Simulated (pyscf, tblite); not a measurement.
H₂N–SiH(NH₂)–I + NH [triplet] → H₂N–Si•(NH₂)–I + NH₂•: energy along the mass-weighted descent from the GFN2-xTB with spin polarisation saddle (tblite), relative to the relaxed reactant side, a complex of the molecules.

(s (amu^1/2 bohr), E (kcal/mol)): (-2.14, 0.4); (-2.04, 0.4); (-1.95, 0.5); (-1.84, 0.5); (-1.72, 0.6); (-1.57, 0.7); (-1.41, 0.9); (-1.23, 1.0); (-1.02, 1.3); (-0.783, 1.6); (0.000, 6.6); (0.430, 5.9); (0.586, 5.7); (0.750, 5.5); (0.900, 5.5); (1.03, 5.3); (1.15, 5.3); (1.28, 5.2); (1.38, 5.1); (1.52, 5.0); (1.62, 5.0)

**Question.** The GFN2-xTB with spin polarisation barrier from the reactant side is 6.6 kcal/mol. What does ωB97X-D3(BJ) (PySCF) give from its own reactant-side minimum, in def2-SVP and in def2-TZVP?

**Answer.** 12.6 kcal/mol in the double-zeta basis after reoptimising the saddle, and 11.8 kcal/mol in the triple-zeta single point, so the tight-binding barrier lies 5.2 kcal/mol under the latter. The imaginary mode goes from 1208i to 1538i cm⁻¹.
